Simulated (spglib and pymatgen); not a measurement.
Space group C2/c (No. 15); a = 12.2482 Å, b = 7.2723 Å, c = 7.2622 Å, α = 90.00°, β = 93.92°, γ = 90.00°

```tsv
atom	site	symmetry	x	y	z
K	8f	1	0.3531	0.1470	0.1419
S	8f	1	0.1032	0.1797	0.3621
O	8f	1	0.1688	0.0256	0.4257
O	8f	1	0.1528	0.2930	0.2267
O	8f	1	0.0573	0.7125	0.0054
O	4e	2	0.0000	0.0742	0.2500
```

Task: List the strongest reflections for Mo Kα radiation (λ = 0.71073 Å).

Result: Simulated powder pattern, Mo Kα, λ = 0.71073 Å (kinematic, ideal powder, no thermal factors, no anomalous dispersion; the 30 strongest lines at most, above 1 %, up to 2θ = 45°):

```json
[
 {"2θ (°)": "8.46", "I/Imax (%)": "37", "hkl": "(-1 1 1)"},
 {"2θ (°)": "8.76", "I/Imax (%)": "21", "hkl": "(111)"},
 {"2θ (°)": "11.22", "I/Imax (%)": "41", "hkl": "(020)"},
 {"2θ (°)": "12.48", "I/Imax (%)": "26", "hkl": "(-3 1 1)"},
 {"2θ (°)": "12.56", "I/Imax (%)": "95", "hkl": "(021)"},
 {"2θ (°)": "12.70", "I/Imax (%)": "89", "hkl": "(-2 0 2)"},
 {"2θ (°)": "13.09", "I/Imax (%)": "17", "hkl": "(311)"},
 {"2θ (°)": "13.36", "I/Imax (%)": "82", "hkl": "(400)"},
 {"2θ (°)": "13.49", "I/Imax (%)": "100", "hkl": "(202)"},
 {"2θ (°)": "14.05", "I/Imax (%)": "56", "hkl": "(-2 2 1)"},
 {"2θ (°)": "14.41", "I/Imax (%)": "29", "hkl": "(221)"},
 {"2θ (°)": "15.61", "I/Imax (%)": "20", "hkl": "(-3 1 2)"},
 {"2θ (°)": "17.48", "I/Imax (%)": "17", "hkl": "(420)"},
 {"2θ (°)": "17.57", "I/Imax (%)": "23", "hkl": "(222)"},
 {"2θ (°)": "18.09", "I/Imax (%)": "29", "hkl": "(-4 2 1)"},
 {"2θ (°)": "18.37", "I/Imax (%)": "9.6", "hkl": "(113)"},
 {"2θ (°)": "18.88", "I/Imax (%)": "26", "hkl": "(511)"},
 {"2θ (°)": "19.64", "I/Imax (%)": "18", "hkl": "(330)"},
 {"2θ (°)": "20.35", "I/Imax (%)": "13", "hkl": "(023)+(-5 1 2)"},
 {"2θ (°)": "20.64", "I/Imax (%)": "19", "hkl": "(331)"},
 {"2θ (°)": "21.07", "I/Imax (%)": "45", "hkl": "(-2 2 3)+(313)"},
 {"2θ (°)": "21.34", "I/Imax (%)": "14", "hkl": "(422)"},
 {"2θ (°)": "21.80", "I/Imax (%)": "18", "hkl": "(223)"},
 {"2θ (°)": "23.77", "I/Imax (%)": "21", "hkl": "(602)+(-4 2 3)"},
 {"2θ (°)": "24.10", "I/Imax (%)": "9.7", "hkl": "(621)"},
 {"2θ (°)": "25.55", "I/Imax (%)": "13", "hkl": "(-4 0 4)"},
 {"2θ (°)": "27.90", "I/Imax (%)": "9.3", "hkl": "(-6 2 3)+(-5 1 4)"},
 {"2θ (°)": "29.40", "I/Imax (%)": "13", "hkl": "(243)"},
 {"2θ (°)": "30.59", "I/Imax (%)": "12", "hkl": "(713)"},
 {"2θ (°)": "30.64", "I/Imax (%)": "11", "hkl": "(-7 3 2)"}
]
```

Coordinates from mp-562102 of the Materials Project (computed, not measured). (spglib and pymatgen; tolerance 0.01 Å.)
